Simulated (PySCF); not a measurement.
Gas-phase reaction: GaH₃ + Cl₂ ⇌ GaHCl₂ + H₂

Method: PySCF energies plus ideal-gas RRHO corrections (1 bar). † marks an energy on the PBE0/def2-TZVP geometry and frequencies; other levels use their own. All species are closed-shell singlets. B3LYP is the form with VWN-RPA correlation. Ga: all electrons, no relativistic terms. GaH₃, GaHCl₂: computed as isolated molecules; such fragments, hydroxides, amides, oligomers or adducts are transient or little studied in the gas. The harmonic model lacks anharmonicity and excited electronic states, which grow with temperature; levels with a mode under 35 cm⁻¹ are left out.

ΔH° and ΔS° at 298 K: B3LYP/def2-TZVP† -390 kJ, -11 J/K; PBE/def2-SVP -402 kJ, -11 J/K; PBE/def2-TZVP† -384 kJ, -11 J/K; PBE0/def2-TZVP -397 kJ, -11 J/K; r2SCAN/def2-TZVP† -413 kJ, -11 J/K; LDA/def2-TZVP† -385 kJ, -11 J/K.

**Question.** With the heat capacities included, give log10 K (1 bar) at 500, 600, 1200, 1400, 1800 K from B3LYP/def2-TZVP†, PBE/def2-SVP, PBE/def2-TZVP†, PBE0/def2-TZVP, r2SCAN/def2-TZVP†, LDA/def2-TZVP†.

**Answer.** 
```tsv
T (K)	B3LYP/def2-TZVP†	PBE/def2-SVP	PBE/def2-TZVP†	PBE0/def2-TZVP	r2SCAN/def2-TZVP†	LDA/def2-TZVP†
500	40.3	41.6	39.7	41.1	42.7	39.8
600	33.6	34.6	33.0	34.2	35.6	33.1
1200	16.8	17.3	16.5	17.1	17.8	16.6
1400	14.4	14.8	14.2	14.7	15.2	14.2
1800	11.2	11.5	11.0	11.4	11.9	11.1
```
